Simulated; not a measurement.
**Unnamed-code run on Ba (Im-3m, 1 atom in the cell): self-consistent single point**

Method: PBE, PAW files (plane waves; the unnamed code).

The input file:

Input for the unnamed code:
```yaml
crystal:
  lattice:
    - [-2.54765000, 2.54765000, 2.54765000]
    - [2.54765000, -2.54765000, 2.54765000]
    - [2.54765000, 2.54765000, -2.54765000]
  atoms:
    - { symbol: Ba, position: [0.00000000, 0.00000000, 0.00000000] }
basis:
  ecutwfc: 420.0
kpoints:
  mp_grid: { grid: [6, 6, 6] }
hamiltonian:
  xc: pbe
  pseudopotentials: { paw: { folder: ./paw }, kind: paw }
scf:
  occupations: { method: gaussian, width: 0.1 }
output:
  forces: true
  eigenvalues: true
  stress: true
```

Output, abridged:

```
Pseudopotentials: kind: paw
Pseudopotential: Ba, paw, valence charge 10
Crystal: 1 atoms, lattice volume = 66.142 Å³
Basis set: ecut = 420 eV, 1289 PW (Γ), exchange–correlation on 60×60×60 points (8 copies of the dense FFT grid, shifted against one another)
Bands: 9, of which v1, the nominal top of the filled ones, is band 5 counted from 1 (4 counted from 0)
Symmetry: 48 space group operations
Space group: Im-3m (ITA 229), of the structure as read, at distance tolerance 4.0e-5 Å
k-points: 16 of 216
Initial density: superposition of atomic densities (chi_scale 0.1, normalization cell)
Initial wavefunctions: pseudopotential atomic-orbital guess
Eigensolver: davidson
Functional: x = pbe(κ = 0.804, μ = 0.2195149727645171), c = pbe(β = 0.06672455060314922)
SCF iter   1: F=—  HF=-5949.686484 eV  |F-HF|=—  |Δ(HF+E_count)|=         —  Δρ=4.61e-3  dr2=1.05e-2  ethr=3.10e-3  ⟨swp⟩=6.9  Hψ=1278  notcnv=0
all-band conjugate gradients solve this SCF's bands
preconditioner: auto → Kerker (q_TF=auto, 1.991 Å⁻¹)
SCF iter   2: F=—  HF=-5949.690723 eV  |F-HF|=—  |Δ(HF+E_count)|=   4.24e-3  Δρ=2.87e-3  dr2=4.70e-3  ethr=1.05e-4  ⟨swp⟩=1.0  Hψ=272  notcnv=0
preconditioner: auto → none
SCF iter   3: F=—  HF=-5949.694560 eV  |F-HF|=—  |Δ(HF+E_count)|=   3.84e-3  Δρ=2.89e-4  dr2=8.04e-5  ethr=4.70e-5  ⟨swp⟩=2.2  Hψ=177  notcnv=0
SCF iter   4: F=—  HF=-5949.694592 eV  |F-HF|=—  |Δ(HF+E_count)|=   3.22e-5  Δρ=6.13e-5  dr2=3.23e-6  ethr=8.04e-7  ⟨swp⟩=2.9  Hψ=212  notcnv=0
SCF iter   5: F=—  HF=-5949.694591 eV  |F-HF|=—  |Δ(HF+E_count)|=   9.34e-7  Δρ=1.41e-5  dr2=1.10e-7  ethr=3.23e-8  ⟨swp⟩=2.2  Hψ=222  notcnv=0
SCF iter   6: F=-5949.694591 eV  HF=-5949.694591 eV  |F-HF|=1.42e-8  |Δ(HF+E_count)|=   1.65e-8  Δρ=5.25e-6  dr2=7.60e-9  ethr=1.00e-9  ⟨swp⟩=6.1  Hψ=777  notcnv=0
SCF 1 converged in 6 iterations: F = -5949.694591 eV  dr2 = 7.60e-9
SCF converged after 6 iterations
Free energy (F): -5949.694591 eV
Harris-Foulkes:  -5949.694591 eV  (|F-HF|=1.42e-8)
Internal energy: -5949.687078 eV  (E = F + TS)
E sigma→0 (E₀):  -5949.690834 eV
Entropy (-TS):   -0.007513 eV (-7.513 meV/atom)
Fermi energy:    5.513465 eV
--- Per-component energies (eV) ---
  E_band       = -89.085629
  E_kinetic    = 156.627552
  E_local      = -416.108466  (includes V_loc(G=0)·N_el)
  E_nonlocal   = 93.160375
  E_hartree    = 122.196390
  E_xc         = -195.964301
  E_vxc        = -125.191165  (∫ρ·V_xc dr)
  E_paw        = -5195.363238  (= ΣΔE_a)
  E_vpaw       = -41.966537  (= ΣTr[D̂ρ^β])
  E_aug_tail   = -0.000002  (compensation charges beyond the density's cutoff)
  E_ewald      = -514.235388
  E_smearing   = -0.007513  (= −TS)
  E_closure    = 0.000000  (closes the sum)
  Σ components = -5949.694591   (vs F -5949.694591, Δ=0.00e0)
--- Forces (eV/Å), atoms counted from 1 ---
  atom   1  Ba     0.00000000     0.00000000     0.00000000
  max |Σ_I F_I| component: 5.59e-31 eV/Å
--- Stress (GPa, compression-positive) ---
       -0.273329      -0.000000       0.000000
       -0.000000      -0.273329      -0.000000
       -0.000000       0.000000      -0.273329
  P = ⅓ Tr σ = -0.2733 GPa (-2.733 kbar)
  The stress holds the Pulay correction. Without it, at fixed plane waves, as pw.x and ABINIT print it: P = -0.2776 GPa
--- Band table (eV; the first three rows and the last of 16) ---
  k-point 0: bands = ["-23.4723", "-8.4448", "-8.4448", "-8.4448", "2.7738", "7.2707", "7.2707", "7.2707", "8.6050"]
  k-point 1: bands = ["-23.4637", "-8.5479", "-8.4772", "-8.4453", "3.2425", "6.9144", "6.9515", "7.7376", "8.2580"]
  k-point 2: bands = ["-23.4462", "-8.7437", "-8.5408", "-8.4464", "4.2420", "6.3824", "6.3968", "8.5219", "8.7309"]
  k-point 15: bands = ["-23.4114", "-8.7189", "-8.7189", "-8.7189", "5.0137", "5.0137", "9.3344", "9.3344", "9.3344"]
```

The run converged in 6 iterations.

The starting cell has typed, rounded lattice constants, without a prior relaxation at this level. Its lattice was rescaled by a random factor within 2.5 % of one. The unnamed code's pressure includes its estimate of the finite-basis (Pulay) stress.
